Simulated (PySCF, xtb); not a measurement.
BHN, SMILES [B]=N (connectivity only; charge and spin as stated), charge +1, multiplicity 1.

Harmonic wavenumbers (cm⁻¹) from GFN2-xTB (xtb 6.7.1) at its own minimum, in rising order: 491, 491, 2155, 3238.

Q: What does r2SCAN-D4/def2-TZVPD (PySCF) give at its own minimum? (The exact figures need the calculation; the answer reports its results.)

A: 357, 357, 2076, 3660. Paired by order, the mean absolute difference is 192 cm⁻¹ and the zero-point energies are 9.1 and 9.2 kcal/mol.
